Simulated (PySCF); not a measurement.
Gas-phase reaction: SnH₂ + 2 SnCl₃ → 3 SnCl₂ + H₂

Computed with PySCF and rigid-rotor harmonic-oscillator thermochemistry at 1 bar. † marks an energy on the PBE0/def2-TZVP geometry and frequencies; other levels use their own. MP2 and CCSD(T) freeze the core. Open shells (unrestricted): SnCl₃ (multiplicity 2); the rest are closed-shell singlets. B3LYP is the form with VWN-RPA correlation. Sn: scalar-relativistic def2 core potential, no spin-orbit coupling. SnH₂, SnCl₃: computed as isolated molecules; such fragments, hydroxides, amides, oligomers or adducts are transient or little studied in the gas. MP2 isn't extrapolated to the basis-set limit. CCSD(T) isn't extrapolated to the basis-set limit.

```
level               ΔH°(298 K), kJ
------------------  --------------
B3LYP/def2-TZVP†              -354
BLYP/def2-TZVP†                [?]
CCSD(T)/def2-SVP†             -290
MP2/def2-SVP†                 -285
PBE/def2-SVP                   [?]
PBE/def2-TZVP†                -338
PBE0/def2-QZVP†               -320
PBE0/def2-TZVP                -319
r2SCAN/def2-TZVP†              [?]
ωB97M-V/def2-TZVP†             [?]
```

Question: What belongs in the gaps?

Answer: 
- BLYP/def2-TZVP†, ΔH°(298 K), kJ: -370
- PBE/def2-SVP, ΔH°(298 K), kJ: -320
- r2SCAN/def2-TZVP†, ΔH°(298 K), kJ: -315
- ωB97M-V/def2-TZVP†, ΔH°(298 K), kJ: -323
